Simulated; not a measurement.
**BaCuSCl: complex band structure**

A new crystal, BaCuSCl: structure, gap and complex bands. It is built by putting Cl for F in the BaCuSF structure of space group P4/nmm, with the volume rescaled by atomic radii. The parent structure comes from the Materials Project.

Method: PBE DFT, plane waves, PAW files, in the first sound run; inputs show where later runs differ.

This is a report of a sequence of runs, with most program output left out.

The structure was built from a prototype and need not be the compound's stable phase.

### Step 1. The starting structure

It takes space group P4/nmm (No. 129, tetragonal). The conventional cell has a = 4.286 Å, b = 4.286 Å, c = 9.450 Å, α = 90.00°, β = 90.00°, γ = 90.00°. Nearest to Ba lie 4 Cl at 2.74 Å and 4 S at 3.46 Å. Nearest to Cu lie 4 S at 2.54 Å. Nearest to S lie 4 Cu at 2.54 Å and 4 Ba at 3.46 Å. Cl has 4 Ba at 2.74 Å nearest. It derives from BaCuSF. Cl for F in the BaCuSF structure of space group P4/nmm. Farther neighbours and most contacts between anions are not listed.

As a file:

```cif
data_structure
_symmetry_space_group_name_H-M 'P4/nmm:1'
_symmetry_Int_Tables_number 129
_cell_length_a 4.2859
_cell_length_b 4.2859
_cell_length_c 9.4505
_cell_angle_alpha 90.000
_cell_angle_beta 90.000
_cell_angle_gamma 90.000
_cell_volume 173.60
loop_
_atom_site_label
_atom_site_type_symbol
_atom_site_symmetry_multiplicity
_atom_site_Wyckoff_symbol
_atom_site_fract_x
_atom_site_fract_y
_atom_site_fract_z
_atom_site_occupancy
Ba1 Ba 2 c 0.00000 0.50000 0.81990 1
Cu1 Cu 2 b 0.50000 0.50000 0.50000 1
S1 S 2 c 0.00000 0.50000 0.35651 1
Cl1 Cl 2 a 0.50000 0.50000 0.00000 1
```

### Step 2. Cell and atoms at rest

The substituted atoms don't fit the parent's cell, so cell and atoms relax together. A small smearing keeps the run stable in case the gap closes on the way.

The input, input.yaml:

```yaml
crystal:
  lattice:
    - [4.2859334673, 0.0, 0.0]
    - [0.0, 4.2859334673, 0.0]
    - [0.0, 0.0, 9.4504616786]
  atoms:
    - { symbol: Ba, position: [0.0, 0.5, 0.819903] }
    - { symbol: Ba, position: [0.5, 0.0, 0.180097] }
    - { symbol: Cu, position: [0.5, 0.5, 0.5] }
    - { symbol: Cu, position: [0.0, 0.0, 0.5] }
    - { symbol: S, position: [0.0, 0.5, 0.356507] }
    - { symbol: S, position: [0.5, 0.0, 0.643493] }
    - { symbol: Cl, position: [0.5, 0.5, 0.0] }
    - { symbol: Cl, position: [0.0, 0.0, 0.0] }
kpoints:
  mp_grid: { grid: [6, 6, 4] }
scf:
  occupations: { method: gaussian, width: 0.03 }
hamiltonian:
  xc: pbe
output:
  forces: true
  stress: true
relax:
  f_tol: 0.02
  max_steps: 60
  cell: {}
```

On the command line:

```sh
$ dft run input.yaml --threads 2 --pin off --max-ram 4096MiB --backend cpu --events-out ev --progress --plain --runs-dir out
```

Wall time 26 s (2 threads of AMD EPYC 9R45, shared host); peak memory 0.71 GiB.

Step by step:

| step | energy less that of the first step (eV) | largest force component (eV/Å) | pressure (GPa) | volume (Å³) |
| --- | --- | --- | --- | --- |
| 1 | 0.0000 | 4.2785 | 8.61 | 173.60 |
| 2 | -1.3396 | 1.4700 | 3.03 | 179.64 |
| 3 | -1.7002 | 0.4391 | 0.17 | 188.36 |
| 4 | -1.7674 | 0.1116 | -0.12 | 189.50 |
| 5 | -1.7923 | 0.0407 | -0.02 | 189.80 |
| 6 | -1.7944 | 0.0199 | 0.12 | 189.86 |
| 7 | -1.7948 | 0.0160 | 0.01 | 190.44 |
| 8* | -1.7973 | 0.0160 | 0.02 | 190.44 |

Relaxation steps marked * repeat the geometry before them on a plane-wave basis chosen anew for their cell, so energy and pressure can jump there.

Forces are held to the 16 operations that the run works with; a distortion that breaks them can't arise in this run.

| conventional cell, symmetrised | before | after | change |
| --- | --- | --- | --- |
| a (Å) | 4.286 | 4.540 | +5.9 % |
| b (Å) | 4.286 | 4.540 | +5.9 % |
| c (Å) | 9.450 | 9.241 | -2.2 % |
| volume (Å³/atom) | 21.70 | 23.80 | +9.7 % |

The atoms that moved most (Å, as changes of fractional coordinates times the final cell):

| atom | dx | dy | dz | length |
| --- | --- | --- | --- | --- |
| Ba2 | 0.000 | 0.000 | 0.364 | 0.364 |
| Ba1 | 0.000 | 0.000 | -0.364 | 0.364 |
| S6 | 0.000 | 0.000 | -0.294 | 0.294 |
| S5 | 0.000 | 0.000 | 0.294 | 0.294 |

Numbers from this step:

* free energy: -29123.7147 eV
* Fermi energy: 8.568 eV
* pressure: 0.01811 GPa

The largest force component on a free atom ends at 0.016 eV/Å.

### Step 3. The bulk crystal and its band edges

The energy window and the wavevectors of the next steps follow from the band edges, so these are searched first, off the mesh as well.

The input, input.yaml:

```yaml
crystal:
  lattice:
    - [4.5396111165, 0.0, 0.0]
    - [0.0, 4.5396111165, 0.0]
    - [0.0, 0.0, 9.2408135772]
  atoms:
    - { symbol: Ba, position: [0.0, 0.5, 0.7804894925] }
    - { symbol: Ba, position: [0.5, 0.0, 0.2195105075] }
    - { symbol: Cu, position: [0.5, 0.5, 0.5] }
    - { symbol: Cu, position: [0.0, 0.0, 0.5] }
    - { symbol: S, position: [0.0, 0.5, 0.3883104448] }
    - { symbol: S, position: [0.5, 0.0, 0.6116895552] }
    - { symbol: Cl, position: [0.5, 0.5, 0.0] }
    - { symbol: Cl, position: [0.0, 0.0, 0.0] }
kpoints:
  mp_grid: { grid: [6, 6, 4] }
  band_path: { path: [VBM, CBM], npoints: 30 }
scf:
  occupations: { method: fixed }
hamiltonian:
  xc: pbe
output:
  eigenvalues: true
  write_potential: true
  write_density: true
  volumetric_format: npy
```

Run time: 12 s. Hardware: 2 threads; peak memory 0.63 GiB.

Numbers from this step:

| Quantity | Value |
| --- | --- |
| free energy | -29123.7149 eV |
| Fermi energy | 8.281 eV |
| gap on the k-mesh | 0.5739 eV |
| gap on path | 0.5706 eV, by band count; negative where bands overlap |
| direct gap on path | 0.5739 eV |
| edge places on path | 0.009515, 0.1427 1/A along the path |

The electronic bands at the labelled points (eV, zero at the Fermi level (highest filled level under fixed occupations); v1 is the highest filled band, c1 the lowest empty one):

| point | v4 | v3 | v2 | v1 | c1 | c2 | c3 | c4 |
| --- | --- | --- | --- | --- | --- | --- | --- | --- |
| VBM | -1.30 | -0.47 | -0.34 | 0.00 | 0.82 | 1.70 | 2.46 | 2.55 |
| halfway | -1.32 | -0.36 | -0.32 | 0.00 | 0.64 | 1.51 | 2.43 | 2.45 |
| CBM | -1.33 | -0.32 | -0.32 | 0.00 | 0.57 | 1.43 | 2.41 | 2.42 |

The searched edges give 0.571 eV, against 0.574 eV on the mesh.

### Step 4. Complex bands, plane (001), k-mesh 6×6×4

This step: PBE DFT, plane waves, PAW files; complex bands by layer matching along the plane's normal.

The same crystal is laid in a cell whose first two vectors span the (001) plane (indices of the standard conventional cell, whose axes can be ordered otherwise than in the bulk input). At fixed energy and wavevector in the plane the solver finds all kz, real and complex. A few wavevectors are listed, (0, 0), (-0.0729, -0.0729) and (0.5, 0) in units of the plane's reciprocal vectors; the slowest state needn't be among them.

Edit input.yaml of step 3 so:

```diff
@@ -2,5 +2,5 @@
   lattice:
-    - [4.5396111165, 0.0, 0.0]
-    - [0.0, 4.5396111165, 0.0]
-    - [0.0, 0.0, 9.2408135772]
+    - [4.539611116, 0.0, 0.0]
+    - [0.0, 4.539611116, 0.0]
+    - [0.0, 0.0, 9.240813577]
   atoms:
@@ -16,3 +16,2 @@
   mp_grid: { grid: [6, 6, 4] }
-  band_path: { path: [VBM, CBM], npoints: 30 }
 scf:
@@ -23,4 +22,6 @@
   eigenvalues: true
-  write_potential: true
-  write_density: true
-  volumetric_format: npy
+  transmission:
+    leads: [[0, 0]]
+    kpoints: [[0.0, 0.0], [-0.0729, -0.0729], [0.5, 0.0]]
+    e_range: [-1.0, 1.57]
+    de: 0.06
```

It took 22 s on 2 threads; peak memory 0.73 GiB.

This step gave:

* level to which the leads are filled: 0.2869 eV from the Fermi level
* decay constant at the filling level, zone centre: 0.1843 Å⁻¹
* decay constant at the filling level, slowest listed point: 0.1843 Å⁻¹

K parallel (0, 0); values up to 1.5 1/Å, a degenerate pair printed once or twice; energies at which all values exceed this have no row. Table of Im kz of the slowest decaying states by energy, zero at the highest filled level on the SCF mesh:

| energy (eV) | decay 1 (Å⁻¹) | decay 2 (Å⁻¹) | decay 3 (Å⁻¹) | decay 4 (Å⁻¹) |
| --- | --- | --- | --- | --- |
| -1.00 | 0.487 | 0.489 | 0.516 | 0.584 |
| -0.82 | 0.519 | 0.525 | 0.538 | 0.571 |
| -0.64 | 0.418 | 0.506 | 0.552 | 0.589 |
| -0.46 | 0.316 | 0.461 | 0.516 | 0.572 |
| -0.28 | 0.205 | 0.426 | 0.538 | 0.555 |
| -0.10 | 0.452 | 0.515 | 0.516 | 0.966 |
| 0.02 | 0.0672 | 0.398 | 0.501 | 0.539 |
| 0.08 | 0.124 | 0.372 | 0.495 | 0.547 |
| 0.26 | 0.184 | 0.292 | 0.476 | 0.564 |
| 0.44 | 0.191 | 0.204 | 0.458 | 0.574 |
| 0.62 | 0.208 | 0.439 | 0.580 | 0.965 |
| 0.80 | 0.200 | 0.419 | 0.583 | 0.986 |
| 0.98 | 0.108 | 0.182 | 0.399 | 0.583 |
| 1.16 | 0.123 | 0.151 | 0.377 | 0.582 |
| 1.34 | 0.0938 | 0.113 | 0.353 | 0.578 |
| 1.52 | 0.0779 | 0.327 | 0.573 | 0.964 |

K parallel (-0.0729, -0.0729); values up to 1.5 1/Å, a degenerate pair printed once or twice; energies at which all values exceed this have no row. Im kz of the slowest decaying states against energy, zero at the highest filled level on the SCF mesh:

| energy (eV) | decay 1 (Å⁻¹) | decay 2 (Å⁻¹) | decay 3 (Å⁻¹) | decay 4 (Å⁻¹) |
| --- | --- | --- | --- | --- |
| -1.00 | 0.426 | 0.462 | 0.525 | 0.586 |
| -0.88 | 0.424 | 0.464 | 0.508 | 0.599 |
| -0.76 | 0.415 | 0.461 | 0.483 | 0.591 |
| -0.64 | 0.395 | 0.432 | 0.455 | 0.582 |
| -0.52 | 0.278 | 0.354 | 0.460 | 0.571 |
| -0.40 | 0.191 | 0.238 | 0.474 | 0.559 |
| -0.22 | 0.199 | 0.363 | 0.493 | 0.547 |
| -0.10 | 0.430 | 0.504 | 0.529 | 0.554 |
| 0.02 | 0.0804 | 0.429 | 0.513 | 0.514 |
| 0.14 | 0.194 | 0.404 | 0.501 | 0.520 |
| 0.26 | 0.235 | 0.370 | 0.488 | 0.525 |
| 0.38 | 0.256 | 0.331 | 0.476 | 0.528 |
| 0.50 | 0.268 | 0.284 | 0.464 | 0.530 |
| 0.62 | 0.227 | 0.272 | 0.451 | 0.531 |
| 0.74 | 0.145 | 0.273 | 0.439 | 0.531 |
| 0.92 | 0.265 | 0.420 | 0.529 | 0.578 |
| 1.04 | 0.255 | 0.408 | 0.526 | 0.577 |
| 1.16 | 0.0939 | 0.240 | 0.395 | 0.523 |
| 1.28 | 0.118 | 0.220 | 0.382 | 0.519 |
| 1.40 | 0.122 | 0.193 | 0.368 | 0.514 |
| 1.52 | 0.114 | 0.155 | 0.354 | 0.509 |

K parallel (0.5, 0); values up to 1.5 1/Å, a degenerate pair printed once or twice; energies at which all values exceed this have no row. The Im kz of the slowest decaying states by energy, zero at the highest filled level on the SCF mesh:

| energy (eV) | decay 1 (Å⁻¹) | decay 2 (Å⁻¹) | decay 3 (Å⁻¹) | decay 4 (Å⁻¹) |
| --- | --- | --- | --- | --- |
| -1.00 | 0.377 | 0.415 | 0.689 | 1.05 |
| -0.88 | 0.318 | 0.355 | 0.355 | 0.713 |
| -0.76 | 0.173 | 0.318 | 0.739 | 1.10 |
| -0.64 | 0.250 | 0.250 | 0.352 | 0.768 |
| -0.52 | 0.408 | 0.801 | 1.19 | - |
| -0.40 | 0.260 | 0.440 | 0.845 | 1.12 |
| -0.22 | 0.372 | 0.467 | 0.904 | 1.18 |
| -0.10 | 0.420 | 0.479 | 0.871 | 0.871 |
| 0.02 | 0.463 | 0.487 | 0.840 | 1.20 |
| 0.14 | 0.492 | 0.510 | 0.805 | 1.21 |
| 0.26 | 0.495 | 0.596 | 0.596 | 0.735 |
| 0.38 | 0.496 | 0.614 | 0.841 | 0.841 |
| 0.50 | 0.496 | 0.590 | 0.860 | 1.23 |
| 0.62 | 0.494 | 0.569 | 0.870 | 1.24 |
| 0.74 | 0.492 | 0.549 | 0.874 | 1.25 |
| 0.92 | 0.486 | 0.520 | 0.874 | 1.26 |
| 1.04 | 0.433 | 0.481 | 0.565 | 0.872 |
| 1.16 | 0.377 | 0.475 | 0.575 | 0.868 |
| 1.28 | 0.322 | 0.469 | 0.579 | 0.862 |
| 1.40 | 0.256 | 0.461 | 0.578 | 0.856 |
| 1.52 | 0.153 | 0.453 | 0.576 | 0.848 |

At the listed wavevectors the last open channel is at -0.04 eV and the next at +0.62 eV on the grid. At +0.26 eV, the grid energy nearest the filling level (the middle of the gap on the SCF mesh), the slowest state at the listed wavevectors decays with κ = 0.184 Å⁻¹, its amplitude falling by e over 5.4 Å. Through 1 nm of this crystal that state's transmission falls by exp(−2 × 0.184 Å⁻¹ × 10 Å) = 0.025.

### Step 5. Decay over the two-dimensional zone

The listed points could miss the slowest state, so one energy near mid-gap is solved on a mesh of 10×10.

Edit input.yaml of step 4 so:

```diff
@@ -22,6 +22,2 @@
   eigenvalues: true
-  transmission:
-    leads: [[0, 0]]
-    kpoints: [[0.0, 0.0], [-0.0729, -0.0729], [0.5, 0.0]]
-    e_range: [-1.0, 1.57]
-    de: 0.06
+  transmission: { leads: [[0, 0]], kmesh: [10, 10], e_range: [0.29, 0.3], de: 0.05 }
```

The job ended after 13 s (2 threads; peak memory 0.92 GiB).

Numbers from this step:

| Item | Value |
| --- | --- |
| least decay constant on the mesh | 0.1893 Å⁻¹ |

Slowest decay constant (1/Å; 0 where a channel is open) over k1 and k2. At 0.2900 eV from the Fermi level.

Values, 10 rows by 10 columns:
```
0.445 0.422 0.467 0.477 0.439 0.459 0.439 0.477 0.467 0.422
0.580 0.467 0.465 0.443 0.430 0.420 0.430 0.443 0.465 0.467
0.495 0.477 0.443 0.438 0.415 0.379 0.415 0.438 0.443 0.477
0.447 0.439 0.430 0.415 0.292 0.248 0.292 0.415 0.430 0.439
0.495 0.459 0.420 0.379 0.248 0.189 0.248 0.379 0.420 0.459
0.447 0.439 0.430 0.415 0.292 0.248 0.292 0.415 0.430 0.439
0.495 0.477 0.443 0.438 0.415 0.379 0.415 0.438 0.443 0.477
0.580 0.467 0.465 0.443 0.430 0.420 0.430 0.443 0.465 0.467
0.445 0.422 0.467 0.477 0.439 0.459 0.439 0.477 0.467 0.422
0.410 0.445 0.580 0.495 0.447 0.495 0.447 0.495 0.580 0.445
```
Columns: k1 (b1) from -0.5 to 0.4; rows upwards: k2 (b2) from -0.5 to 0.4.

The least value on the mesh is 0.189 Å⁻¹ at +0.29 eV. At that energy the listed points give about 0.189 Å⁻¹ by interpolation, so the mesh holds no clearly slower state.

### Step 6. Decaying states in the gap, plane (100), k-mesh 6×4×6

The same for the (100) plane, at (0, 0) and (-0.0729, 0), to see how the decay depends on direction.

The input, input.yaml:

```yaml
crystal:
  lattice:
    - [4.539611116, 0.0, 0.0]
    - [0.0, 9.240813577, 0.0]
    - [0.0, 0.0, 4.539611116]
  atoms:
    - { symbol: Ba, position: [0.5, 0.7804894925, 0.0] }
    - { symbol: Ba, position: [0.0, 0.2195105075, 0.5] }
    - { symbol: Cu, position: [0.5, 0.5, 0.5] }
    - { symbol: Cu, position: [0.0, 0.5, 0.0] }
    - { symbol: S, position: [0.5, 0.3883104448, 0.0] }
    - { symbol: S, position: [0.0, 0.6116895552, 0.5] }
    - { symbol: Cl, position: [0.5, 0.0, 0.5] }
    - { symbol: Cl, position: [0.0, 0.0, 0.0] }
kpoints:
  mp_grid: { grid: [6, 4, 6] }
scf:
  occupations: { method: fixed }
hamiltonian:
  xc: pbe
output:
  eigenvalues: true
  transmission:
    leads: [[0, 0]]
    kpoints: [[0.0, 0.0], [-0.0729, 0.0]]
    e_range: [-1.0, 1.57]
    de: 0.06
```

It took 52 s on 2 threads; peak memory 1.3 GiB; 85 s of CPU time.

Numbers from this step:

| Property | Result |
| --- | --- |
| decay constant at the filling level, zone centre | 0.1658 Å⁻¹ |
| decay constant at the filling level, slowest listed point | 0.1658 Å⁻¹ |

K parallel (0, 0); values up to 1.5 1/Å, a degenerate pair printed once or twice; energies at which all values exceed this have no row. Im kz of the slowest decaying states against energy, zero at the highest filled level on the SCF mesh:

| energy (eV) | decay 1 (Å⁻¹) | decay 2 (Å⁻¹) | decay 3 (Å⁻¹) | decay 4 (Å⁻¹) |
| --- | --- | --- | --- | --- |
| -1.00 | 0.225 | 0.311 | 0.388 | 0.414 |
| -0.82 | 0.189 | 0.227 | 0.397 | 0.437 |
| -0.64 | 0.223 | 0.408 | 0.456 | 0.561 |
| -0.46 | 0.213 | 0.417 | 0.473 | 0.569 |
| -0.28 | 0.0680 | 0.165 | 0.196 | 0.424 |
| -0.10 | 0.139 | 0.164 | 0.364 | 0.429 |
| 0.02 | 0.111 | 0.159 | 0.432 | 0.435 |
| 0.08 | 0.166 | 0.182 | 0.432 | 0.460 |
| 0.26 | 0.166 | 0.177 | 0.416 | 0.434 |
| 0.44 | 0.103 | 0.180 | 0.433 | 0.451 |
| 0.62 | 0.176 | 0.418 | 0.430 | 0.497 |
| 0.80 | 0.166 | 0.383 | 0.426 | 0.522 |
| 0.98 | 0.150 | 0.342 | 0.419 | 0.454 |
| 1.16 | 0.123 | 0.293 | 0.410 | 0.420 |
| 1.34 | 0.0763 | 0.227 | 0.388 | 0.399 |
| 1.52 | 0.114 | 0.356 | 0.386 | 0.525 |

K parallel (0, 0). Re kz of states that move upwards against energy, zero at the highest filled level on the SCF mesh:

| energy (eV) | channel 1 (Å⁻¹) | channel 2 (Å⁻¹) | channel 3 (Å⁻¹) |
| --- | --- | --- | --- |
| -1.00 | 0.485 | - | - |
| -0.88 | 0.608 | - | - |
| -0.76 | -0.654 | - | - |
| -0.64 | -0.530 | -0.291 | 0.601 |
| -0.52 | -0.675 | -0.399 | -0.190 |
| -0.40 | -0.587 | -0.241 | -0.105 |
| -0.28 | -0.498 | - | - |
| -0.16 | -0.394 | - | - |
| -0.04 | -0.239 | - | - |
| 0.02 | - | - | - |
| 0.08 | - | - | - |
| 0.20 | - | - | - |
| 0.32 | - | - | - |
| 0.44 | - | - | - |
| 0.56 | - | - | - |
| 0.68 | 0.0930 | - | - |
| 0.80 | 0.137 | - | - |
| 0.92 | 0.172 | - | - |
| 1.04 | 0.203 | - | - |
| 1.16 | 0.232 | - | - |
| 1.28 | 0.260 | - | - |
| 1.40 | 0.288 | - | - |
| 1.52 | 0.0791 | 0.317 | - |

K parallel (-0.0729, 0); values up to 1.5 1/Å, a degenerate pair printed once or twice; energies at which all values exceed this have no row. Table of Im kz of the slowest decaying states by energy, zero at the highest filled level on the SCF mesh:

| energy (eV) | decay 1 (Å⁻¹) | decay 2 (Å⁻¹) | decay 3 (Å⁻¹) | decay 4 (Å⁻¹) |
| --- | --- | --- | --- | --- |
| -1.00 | 0.219 | 0.301 | 0.405 | 0.520 |
| -0.82 | 0.141 | 0.226 | 0.420 | 0.566 |
| -0.64 | 0.0460 | 0.224 | 0.434 | 0.594 |
| -0.46 | 0.215 | 0.444 | 0.597 | 0.598 |
| -0.28 | 0.138 | 0.198 | 0.452 | 0.569 |
| -0.10 | 0.162 | 0.173 | 0.346 | 0.455 |
| 0.02 | 0.0957 | 0.186 | 0.425 | 0.458 |
| 0.08 | 0.169 | 0.190 | 0.448 | 0.464 |
| 0.26 | 0.198 | 0.258 | 0.485 | 0.488 |
| 0.44 | 0.150 | 0.200 | 0.451 | 0.499 |
| 0.62 | 0.0812 | 0.196 | 0.464 | 0.483 |
| 0.80 | 0.186 | 0.426 | 0.490 | 0.507 |
| 0.98 | 0.172 | 0.386 | 0.464 | 0.465 |
| 1.16 | 0.150 | 0.340 | 0.430 | 0.443 |
| 1.34 | 0.118 | 0.284 | 0.400 | 0.425 |
| 1.52 | 0.0572 | 0.208 | 0.368 | 0.405 |

K parallel (-0.0729, 0). Table of Re kz of states that move upwards by energy, zero at the highest filled level on the SCF mesh:

| energy (eV) | channel 1 (Å⁻¹) | channel 2 (Å⁻¹) | channel 3 (Å⁻¹) |
| --- | --- | --- | --- |
| -1.00 | 0.544 | - | - |
| -0.88 | 0.685 | - | - |
| -0.76 | -0.376 | - | - |
| -0.64 | -0.231 | - | - |
| -0.52 | -0.669 | -0.390 | -0.139 |
| -0.40 | -0.578 | -0.237 | -0.0248 |
| -0.28 | -0.490 | - | - |
| -0.16 | -0.391 | - | - |
| -0.04 | -0.250 | - | - |
| 0.02 | - | - | - |
| 0.08 | - | - | - |
| 0.20 | - | - | - |
| 0.32 | - | - | - |
| 0.44 | - | - | - |
| 0.56 | - | - | - |
| 0.68 | - | - | - |
| 0.80 | 0.0929 | - | - |
| 0.92 | 0.139 | - | - |
| 1.04 | 0.174 | - | - |
| 1.16 | 0.205 | - | - |
| 1.28 | 0.234 | - | - |
| 1.40 | 0.262 | - | - |
| 1.52 | 0.290 | - | - |

At the listed wavevectors the last open channel is at -0.04 eV and the next at +0.62 eV on the grid. At +0.26 eV, the grid energy nearest the filling level (the middle of the gap on the SCF mesh), the slowest state at the listed wavevectors decays with κ = 0.166 Å⁻¹, its amplitude falling by e over 6.0 Å; the first such run, plane (001), gave 0.184 Å⁻¹.

### Step 7. Band edges at another level, cutoff 500 eV

This step: r2SCAN DFT, plane waves, PAW files.

The edges again with r2SCAN, at the same atoms. Against that run the cutoff is 500 eV against 420.

The input, input.yaml:

```yaml
crystal:
  lattice:
    - [4.5396111165, 0.0, 0.0]
    - [0.0, 4.5396111165, 0.0]
    - [0.0, 0.0, 9.2408135772]
  atoms:
    - { symbol: Ba, position: [0.0, 0.5, 0.7804894925] }
    - { symbol: Ba, position: [0.5, 0.0, 0.2195105075] }
    - { symbol: Cu, position: [0.5, 0.5, 0.5] }
    - { symbol: Cu, position: [0.0, 0.0, 0.5] }
    - { symbol: S, position: [0.0, 0.5, 0.3883104448] }
    - { symbol: S, position: [0.5, 0.0, 0.6116895552] }
    - { symbol: Cl, position: [0.5, 0.5, 0.0] }
    - { symbol: Cl, position: [0.0, 0.0, 0.0] }
kpoints:
  mp_grid: { grid: [6, 6, 4] }
  band_path: { path: [VBM, CBM], npoints: 30 }
scf:
  occupations: { method: fixed }
hamiltonian:
  xc: r2scan
output:
  eigenvalues: true
```

Wall time 21 s (2 threads); peak memory 1 GiB; 42 s of CPU time.

Numbers from this step:

```
free energy         : -29183.0960 eV
Fermi energy        : 8.197 eV
gap on the k-mesh   : 0.8208 eV
gap on path         : 0.8198 eV, by band count; negative where bands overlap
direct gap on path  : 0.8208 eV
edge places on path : 0.003398, 0.1019 1/A along the path
```

Electronic bands along the path, in eV, zero at the Fermi level (highest filled level under fixed occupations); v1 is the highest filled band, c1 the lowest empty one:

| point | v4 | v3 | v2 | v1 | c1 | c2 | c3 | c4 |
| --- | --- | --- | --- | --- | --- | --- | --- | --- |
| VBM | -1.33 | -0.43 | -0.36 | 0.00 | 0.95 | 2.00 | 2.69 | 2.75 |
| halfway | -1.34 | -0.38 | -0.36 | 0.00 | 0.85 | 1.90 | 2.67 | 2.70 |
| CBM | -1.35 | -0.36 | -0.36 | 0.00 | 0.82 | 1.86 | 2.66 | 2.69 |

The searched edges give 0.820 eV, as on the mesh.

Between step 3 and this run (r2SCAN and cutoff 500 eV) the value for the gap on path moves from 0.571 eV to 0.820 eV.

(Part 1 of 2 ends here.)

[Logs are printed without paths, hosts, clocks, repeated set-up lines and the standing remarks that a program may print on its own settings, such as how far it seeks lower states.]

[Hosts, paths, dates, database ids (printed as entryN), source tags and the programs' standing remarks are cut or masked in the printed files.]

[New means built here by substitution; the compound itself may be known and measured.]
